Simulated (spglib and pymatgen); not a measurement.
Simulated powder pattern, Cu Kα, λ = 1.54184 Å (kinematic, ideal powder, no thermal factors, no anomalous dispersion; the 14 strongest lines at most, above 1 %, up to 2θ = 90°):

| 2θ (°) | I/Imax (%) |
|---|---|
| 21.16 | 30 |
| 22.35 | 46 |
| 22.43 | 66 |
| 25.04 | 37 |
| 26.65 | 40 |
| 27.63 | 100 |
| 30.42 | 34 |
| 31.57 | 37 |
| 35.30 | 41 |
| 36.22 | 46 |
| 37.91 | 59 |
| 39.83 | 36 |
| 40.98 | 43 |
| 41.42 | 64 |

Which structure gives this pattern?
(A) YbPrSe3, Cmcm (No. 63), a = 4.1454 Å, b = 14.5346 Å, c = 9.3009 Å, α = β = γ = 90.00°
(B) Yb3PbO, Pm-3m (No. 221), a = b = c = 4.7956 Å, α = β = γ = 90.00°
(C) Yb2PbSe4, Pnma (No. 62), a = 12.2913 Å, b = 4.3595 Å, c = 15.6518 Å, α = β = γ = 90.00°
(D) LaYbSe3, Cmcm (No. 63), a = 4.2044 Å, b = 14.5615 Å, c = 9.3007 Å, α = β = γ = 90.00°

C, Yb2PbSe4, Pnma (No. 62), a = 12.2913 Å, b = 4.3595 Å, c = 15.6518 Å, α = β = γ = 90.00°

Other candidates: Yb3PbO, DFT-relaxed, Materials Project mp-11652; LaYbSe3, DFT-relaxed, Materials Project mp-11784; YbPrSe3, DFT-relaxed, Materials Project mp-11786.

Structure: Materials Project mp-1193937, relaxed with DFT. Worked out with spglib and pymatgen to 0.01 Å.
